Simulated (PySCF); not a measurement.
Gas-phase reaction: SnH4 + 3 Cl2 = SnHCl3 + 3 HCl

Computed with PySCF and rigid-rotor harmonic-oscillator thermochemistry at 1 bar. † marks an energy on the PBE0/def2-TZVP geometry and frequencies; other levels use their own. MP2 and CCSD(T) freeze the core. All species are closed-shell singlets. B3LYP is the form with VWN-RPA correlation. Sn: scalar-relativistic def2 core potential, no spin-orbit coupling. SnHCl3: computed as isolated molecules; such fragments, hydroxides, amides, oligomers or adducts are transient or little studied in the gas. MP2 isn't extrapolated to the basis-set limit; its ΔH°(298 K) is -862.2 kJ in def2-SVP and -820.5 kJ in def2-TZVPP. CCSD(T) isn't extrapolated to the basis-set limit; its ΔH°(298 K) is -814.8 kJ in def2-SVP and -779.4 kJ in def2-TZVPP. The harmonic model lacks anharmonicity and excited electronic states, which grow with temperature; levels with a mode under 35 cm⁻¹ are left out. Soft modes under 120 cm⁻¹ make the harmonic entropy rough for SnHCl3.

| level | ΔE electronic, kJ | ΔH°(298 K), kJ | ΔS°(298 K), J/K | ΔG°(1200 K), kJ |
|---|---|---|---|---|
| B3LYP/def2-TZVP† | -743 | -734 | 9 | -752 |
| CCSD(T)/def2-TZVPP† | -788 | -779 | 9 | -798 |
| M06-2X/def2-TZVP† | -799 | -790 | 9 | -808 |
| MP2/def2-SVP† | -871 | -862 | 9 | -881 |
| PBE/def2-SVP | -757 | -747 | 8 | -762 |
| PBE/def2-TZVP† | -722 | -713 | 9 | -731 |
ΔH° is lowest at MP2/def2-SVP† and highest at PBE/def2-TZVP†. No reference value is set beside these.
